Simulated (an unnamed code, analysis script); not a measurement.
**Stoner picture of MnSb**

The structure is hexagonal, space group P6_3/mmc (No. 194). Conventional cell: a = 4.150 Å, b = 4.150 Å, c = 5.780 Å, α = 90.00°, β = 90.00°, γ = 120.00°. Mn has 6 Sb at 2.80 Å and 2 Mn at 2.89 Å nearest. Sb has 6 Mn at 2.80 Å nearest. Farther neighbours are not listed.

```xyz
4
Lattice="4.1500 0.0000 0.0000 -2.0750 3.5940 0.0000 0.0000 0.0000 5.7800" Properties=species:S:1:pos:R:3 pbc="T T T"
Mn    0.0000    0.0000    0.0000
Mn    0.0000    0.0000    2.8900
Sb    0.0000    2.3960    1.4450
Sb    2.0750    1.1980    4.3350
```

* method: PBEsol, PAW set soft_1 (files made for PBE); collinear runs at fixed total moment and in a field on the spins (and 4 further levels or steps)
* program: the unnamed code and analysis script 1
* settings of one run: cutoff 420 eV, 11×11×7 k-mesh, Fermi-Dirac occupations, smearing width 0.05 eV
* notes: The database entry behind the starting cell differs from later determinations by our own check (a about 0.5 % long). In doubt: the program’s search for lower states was switched off, so a lower magnetic state than those reached may exist.
* state of the free run: ferromagnetic
* net moment of the free run: 6.72 μB
* energy of the free run from the state without spin: -1927 meV a cell
* lowest of the fixed moments tried: M = 6.8 μB, -1926 meV
* dM/dB between 0 and 300 T: 0.164 μB a cell per 1000 T

At this level the system is magnetic: the free run keeps 3.43 μB on the largest site. No other order was typed. Among the fixed moments, E(M) falls 1926 meV below the state without spin and is lowest near 6.8 μB on this grid.

Wall times in the study that this comes from, which may hold more runs than are used here (unnamed code, MnSb, 4 atoms, cutoff 420 eV), on shared hosts:

| run | level | k-mesh | hardware | runs | wall time |
| --- | --- | --- | --- | --- | --- |
| SCF | PBEsol, spin-polarised | 10×10×6 | 1 thread of Arm Neoverse V1 | 1 | 33 s |
| SCF, from a saved state | PBEsol, spin-polarised | 11×11×7 | 2 threads of Arm Neoverse V1 | 1 | 10 s |
| SCF | PBEsol | 11×11×7 | 1 thread of Arm Neoverse V1 | 2 | 11 s each |
| SCF | PBEsol, spin-polarised | 11×11×7 | 1 thread of Arm Neoverse V1 | 13 | 23 to 42 s each |
| SCF (altered settings) | PBEsol, spin-polarised | 11×11×7 | 2 threads of Arm Neoverse V1 | 1 | 14 s |

Each time is that of one step. Some steps read the files of earlier runs, which need not all be listed here.

[Logs and program files are shortened in this print: banners, set-up blocks, solver, clock and traceback lines can be left out without a mark of their own.]

[Logs are printed without paths, hosts, clocks, repeated set-up lines and the standing remarks that a program may print on its own settings, such as how far it seeks lower states.]

[Hosts, paths, dates, database ids (printed as entryN), source tags and the programs' standing remarks are cut or masked in the printed files.]
